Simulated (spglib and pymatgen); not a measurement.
CsTlO₂ in P6₃/mmc

Space group P6₃/mmc (No. 194); a = b = 3.5572 Å, c = 13.3865 Å, α = β = 90.00°, γ = 120.00°

```csv
atom,site,symmetry,x,y,z
Cs,2d,-6m2,0.6667,0.3333,0.2500
Tl,2a,-3m.,0.0000,0.0000,0.0000
O,4f,3m.,0.3333,0.6667,0.0859
```

Question: Describe the stacking of atomic layers parallel to (001) and the surface mesh of an ideal cut.

Answer: Surface mesh 3.557 Å × 3.557 Å, angle 120.0°, area 10.96 Å². The stacking repeats (up to a lateral shift) every 13.387 Å. Layers (atoms within 0.1 Å grouped), per mesh:

```
layer  height (Å)  atoms  formal charge  gap to next (Å)
-----  ----------  -----  -------------  ---------------
1            0.00      O             -2             1.15
2            1.15     Tl             +3             1.15
3            2.30      O             -2             2.20
4            4.50     Cs             +1             2.20
5            6.69      O             -2             1.15
6            7.84     Tl             +3             1.15
7            8.99      O             -2             2.20
8           11.19     Cs             +1             2.20
```

With formal charges Cs +1, Tl +3, O -2: every repeat unit of whole layers carries a dipole, Tasker type III (polar); the ideal cut needs charge compensation.

Structure: Materials Project mp-1178388, relaxed with DFT. Analysis: spglib and pymatgen, 0.01 Å.
